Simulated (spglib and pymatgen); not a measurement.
**BaSrYSbO6: one structure**

A powder of BaSrYSbO6 is cubic.

Simulated powder pattern, Cu Kα, λ = 1.54184 Å (kinematic, ideal powder, no thermal factors, no anomalous dispersion; the 18 strongest lines at most, above 1 %, up to 2θ = 90°):

| 2θ (°) | I/Imax (%) |
|---|---|
| 18.15 | 4.9 |
| 29.85 | 100 |
| 35.16 | 2.2 |
| 36.78 | 2.7 |
| 42.73 | 32 |
| 52.99 | 40 |
| 62.02 | 20 |
| 70.34 | 18 |
| 78.24 | 6.5 |
| 85.92 | 21 |

**Question.** Assign Miller indices and find the cell.

**Answer.** With 1/d² = (h² + k² + l²)/a², the values of sin²θ stand in the ratios 3 : 8 : 11 : 12 : 16 : 24 : 32 : 40 : 48 : 56. Centring F, a = b = c = 8.4652 Å, α = β = γ = 90.00°. Lines: 18.15° (111), 29.85° (220), 35.16° (311), 36.78° (222), 42.73° (400), 52.99° (422), 62.02° (440), 70.34° (620), 78.24° (444), 85.92° (642). The structure behind the pattern has space group F-43m (No. 216); the lines alone need not fix it.

Coordinates from mp-1521751 of the Materials Project (computed, not measured). Worked out with spglib and pymatgen to 0.01 Å.
